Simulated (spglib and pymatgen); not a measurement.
## Cs2RbPbF6: one structure

This cell was written in a non-standard basis with a shifted origin.

```yaml
crystal:
  lattice:
    - [0.00000, 9.93384, 0.00000]
    - [0.00000, 4.96692, 4.96692]
    - [4.96692, 0.00000, 4.96692]
  atoms:
    - { symbol: Cs, position: [0.50308, 0.30700, 0.58170] }
    - { symbol: Cs, position: [0.00308, 0.30700, 0.58170] }
    - { symbol: F, position: [0.48163, 0.84990, 0.53880] }
    - { symbol: F, position: [0.48163, 0.84990, 0.08170] }
    - { symbol: F, position: [0.48163, 0.30700, 0.08170] }
    - { symbol: F, position: [0.02453, 0.76410, 0.08170] }
    - { symbol: F, position: [0.02453, 0.30700, 0.08170] }
    - { symbol: F, position: [0.02453, 0.76410, 0.62460] }
    - { symbol: Pb, position: [0.25308, 0.30700, 0.08170] }
    - { symbol: Rb, position: [0.75308, 0.30700, 0.08170] }
```

Find the space group, the conventional cell and the occupied Wyckoff positions.

Cubic, point group m-3m, Pearson symbol cF40; the primitive cell holds 10 atoms. Sites, in one of the equivalent choices of origin:

Space group Fm-3m (No. 225); a = b = c = 9.9338 Å, α = β = γ = 90.00°

```csv
atom,site,symmetry,x,y,z
Cs,8c,-43m,0.2500,0.2500,0.2500
Rb,4b,m-3m,0.5000,0.5000,0.5000
Pb,4a,m-3m,0.0000,0.0000,0.0000
F,24e,4m.m,0.0000,0.0000,0.2286
```

Coordinates from mp-989525 of the Materials Project (computed, not measured). By spglib and pymatgen, symprec 0.01 Å.
